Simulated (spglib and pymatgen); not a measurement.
Film: TiAu2, I4/mmm (No. 139), a = b = 3.4373 Å, c = 8.5788 Å, α = β = γ = 90.00°.

Substrate: MgO, Fm-3m (No. 225), a = b = c = 4.1940 Å, α = β = γ = 90.00°; face (001).

Question: Find a small coincidence cell for low-index faces of TiAu2 on MgO (001), and its misfit.

Answer: This is not unique; one that fits is lattice matching after Zur and McGill, cells up to 250 Å², about 3 % in length and 1 % in angle, strain as put on the film; geometry alone, chemistry at the interface ignored.

```json
[
 {"film face": "(001)", "film meshes": "10", "substrate meshes": "13", "area (Å²)": "114.3", "side 1 (Å)": "10.69", "side 2 (Å)": "10.69", "angle (°)": "90.0", "strain 1 (%)": "-1.6", "strain 2 (%)": "-1.6"},
 {"film face": "(100)", "film meshes": "5", "substrate meshes": "16", "area (Å²)": "140.7", "side 1 (Å)": "8.39", "side 2 (Å)": "16.78", "angle (°)": "90.0", "strain 1 (%)": "-2.2", "strain 2 (%)": "-2.4"},
 {"film face": "(110)", "film meshes": "5", "substrate meshes": "12", "area (Å²)": "105.5", "side 1 (Å)": "8.39", "side 2 (Å)": "13.26", "angle (°)": "71.6", "strain 1 (%)": "-0.8", "strain 2 (%)": "+2.3"},
 {"film face": "(101)", "film meshes": "none", "substrate meshes": "–", "area (Å²)": "–", "side 1 (Å)": "–", "side 2 (Å)": "–", "angle (°)": "–", "strain 1 (%)": "–", "strain 2 (%)": "–"}
]
```

MgO: Coordinates from mp-1265 of the Materials Project (computed, not measured).

The structure is the DFT-relaxed one (GGA, GGA+U or r2SCAN) of Materials Project entry mp-1018123. By spglib and pymatgen, symprec 0.01 Å.
